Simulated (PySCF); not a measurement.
Gas-phase reaction: 2 SiH₂ClNH₂ + N₂H₂ ⇌ 4 NH₂ + 2 Si + 2 HCl

Computed with PySCF and rigid-rotor harmonic-oscillator thermochemistry at 1 bar. † marks an energy on the PBE0/def2-TZVP geometry and frequencies; other levels use their own. Open shells (unrestricted): NH₂ (multiplicity 2), Si (multiplicity 3); the rest are closed-shell singlets. Spin-orbit splitting is ignored; it lowers the true energy and changes the entropy of Si. SiH₂ClNH₂: computed as isolated molecules; such fragments, hydroxides, amides, oligomers or adducts are transient or little studied in the gas.

PBE/def2-TZVP† gives ΔH°(298 K) = 1739 kJ.

Q: What do ωB97X-V/def2-TZVP†, LDA/def2-TZVP†, PBE0/def2-TZVP give?

A: ωB97X-V/def2-TZVP†: 1790 kJ; LDA/def2-TZVP†: 2049 kJ; PBE0/def2-TZVP: 1713 kJ. For scale, ΔH°(298 K) is 1739 kJ at this level, 1777 kJ at ωB97M-V/def2-TZVP†, and runs from 1216 to 2273 kJ over the 20 levels computed.
